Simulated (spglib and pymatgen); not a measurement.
# Ni6W6C: one structure

Space group Fd-3m, origin choice 1 (No. 227); a = 10.8480 Å, b = 10.8480 Å, c = 10.8480 Å, α = 90.00°, β = 90.00°, γ = 90.00°

| atom | site | symmetry | x | y | z |
|---|---|---|---|---|---|
| Ni | 32e | .3m | 0.3335 | 0.3335 | 0.3335 |
| Ni | 16c | .-3m | 0.1250 | 0.1250 | 0.1250 |
| W | 48f | 2.mm | 0.0000 | 0.0000 | 0.2994 |
| C | 8b | -43m | 0.5000 | 0.5000 | 0.5000 |

Primitive lattice vectors (Å):
```
0.0000  5.4240  5.4240
5.4240  0.0000  5.4240
5.4240  5.4240  0.0000
```

Question: Give the reciprocal lattice vectors (with 2π) and the volume of the Brillouin zone.

Answer: rows in 1/Å:
```
-0.5792   0.5792   0.5792
 0.5792  -0.5792   0.5792
 0.5792   0.5792  -0.5792
```

Zone volume 0.7772 Å⁻³.

Question: Reduce the Γ-centred 4×4×4 Monkhorst–Pack mesh by symmetry and time reversal: how many points are left?

Answer: 8 of 64.

Question: Give a standard band path and its points in this reciprocal basis.

Answer: Several could match; the one computed here: the path of Hinuma et al. (seekpath, lattice type cF2): Γ–X, X–U, K–Γ, Γ–L, L–W, W–X.

```json
[
 {"point": "Γ", "k1": "0.0000", "k2": "0.0000", "k3": "0.0000"},
 {"point": "X", "k1": "0.5000", "k2": "0.0000", "k3": "0.5000"},
 {"point": "U", "k1": "0.6250", "k2": "0.2500", "k3": "0.6250"},
 {"point": "K", "k1": "0.3750", "k2": "0.3750", "k3": "0.7500"},
 {"point": "L", "k1": "0.5000", "k2": "0.5000", "k3": "0.5000"},
 {"point": "W", "k1": "0.5000", "k2": "0.2500", "k3": "0.7500"}
]
```

Structure: Materials Project mp-1194082, relaxed with DFT. Worked out with spglib and pymatgen to 0.01 Å.
